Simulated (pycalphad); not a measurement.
# Effect of Cu content in Zn-Cu

CALPHAD calculation (pycalphad, COST 507 light-alloy database (1999)), 1 atm. The database dates from 1999; later assessments differ in places, in temperatures and in the compounds included. Amounts are mole fractions of atoms.

```tsv
alloy	liquidus (°C)	first solid	solidus (°C)	phases at 127 °C
Zn-0.1847Cu (wt.%)	420	hcp (Zn)	420	hcp (Zn) 1.00
Zn-0.2819Cu (wt.%)	420	hcp (Zn)	420	hcp (Zn) 1.00
Zn-0.3791Cu (wt.%)	420	hcp (Zn)	420	hcp (Zn) 1.00, hcp under 0.01
Zn-0.7583Cu (wt.%)	420	hcp (Zn)	420	hcp (Zn) 0.97, hcp 0.03
Zn-1.138Cu (wt.%)	421	hcp (Zn)	421	hcp (Zn) 0.94, hcp 0.06
Zn-1.517Cu (wt.%)	421	hcp (Zn)	421	hcp (Zn) 0.91, hcp 0.09
```

In Cu-Zn the hcp model also describes the ε phase near CuZn₄.
